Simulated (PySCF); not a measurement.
Gas-phase reaction: H3SiNH2 = SiN + 5 H

Method: PySCF energies (xtb for GFN2) plus ideal-gas RRHO corrections (1 bar). † marks an energy on the PBE0/def2-TZVP geometry and frequencies; other levels use their own. 6-31G* has spherical d functions here. Open shells (unrestricted): SiN (multiplicity 2), H (multiplicity 2); the rest are closed-shell singlets. GFN2 has no spin-polarisation term. B3LYP is the form with VWN-RPA correlation. H3SiNH2: computed as isolated molecules; such fragments, hydroxides, amides, oligomers or adducts are transient or little studied in the gas. The harmonic model lacks anharmonicity and excited electronic states, which grow with temperature; levels with a mode under 35 cm⁻¹ are left out. Internal rotation in H3SiNH2 is treated as a harmonic vibration of one conformer, which makes the entropy rough.

| level | ΔE electronic, kJ | ΔH°(298 K), kJ | ΔS°(298 K), J/K | ΔG°(1000 K), kJ |
|---|---|---|---|---|
| B3LYP/6-31G* | 1687 | 1588 | 528 | 1034 |
| B3LYP/def2-TZVP† | 1706 | 1607 | 526 | 1056 |
| BLYP/def2-TZVP† | 1643 | 1544 | 526 | 993 |
| GFN2-xTB | 1864 | 1772 | 527 | 1221 |
| PBE/def2-TZVP† | 1645 | 1547 | 526 | 995 |
| PBE0/def2-QZVP† | 1697 | 1599 | 526 | 1047 |
| PBE0/def2-SVP† | 1690 | 1591 | 526 | 1039 |
| PBE0/def2-TZVP | 1692 | 1593 | 526 | 1042 |
| r2SCAN/def2-TZVP† | 1698 | 1600 | 526 | 1048 |
| LDA/def2-TZVP† | 1826 | 1727 | 526 | 1175 |
| ωB97X-V/def2-TZVP† | 1739 | 1640 | 526 | 1088 |
ΔH° is lowest at BLYP/def2-TZVP† and highest at GFN2-xTB. No reference value is set beside these.
